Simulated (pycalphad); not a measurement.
Computed with pycalphad from the COST 507 light-alloy database (1999), at 1 atm. The data set is of 1999 and partly superseded. Amounts are mole fractions of atoms.

Task: Give the equilibrium state of Mg-1.84Zn (at.%) at 825 K.

Result: hcp, fraction 0.918, with 0.99 Zn at.%; liquid, fraction 0.082, with 11.4 Zn at.%.

Task: Give the equilibrium state of Mg-1.84Zn (at.%) at 450 K.

Result: hcp, fraction 0.983, with 0.97 Zn at.%; MGZN, fraction 0.017, with 52.0 Zn at.%.

Database names, with the compositions (at.%) that they take in these runs: MGZN: Zn 52 Mg 48.
